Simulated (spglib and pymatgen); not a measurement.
```
CELL_PARAMETERS angstrom
      4.04061     0.00000     0.00000
     -2.02031     3.49927     0.00000
      0.00000     0.00000     5.44530
ATOMIC_POSITIONS crystal
  Li 0.33333 0.66667 0.75000
  Li 0.66667 0.33333 0.25000
  Ga 0.33333 0.66667 0.25000
  Ga 0.66667 0.33333 0.75000
  Ir 0.00000 0.00000 0.00000
  Ir 0.00000 0.00000 0.50000
```

Question: Write the same structure as an XYZ file.

Answer: 
```xyz
6
Lattice="4.0406 0.0000 0.0000 -2.0203 3.4993 0.0000 0.0000 0.0000 5.4453" Properties=species:S:1:pos:R:3 pbc="T T T"
Li     0.0000     2.3328     4.0840
Li     2.0203     1.1664     1.3613
Ga     0.0000     2.3328     1.3613
Ga     2.0203     1.1664     4.0840
Ir     0.0000     0.0000     0.0000
Ir     0.0000     0.0000     2.7226
```

The structure is the DFT-relaxed one (GGA, GGA+U or r2SCAN) of Materials Project entry mp-1207274. (spglib and pymatgen; tolerance 0.01 Å.)
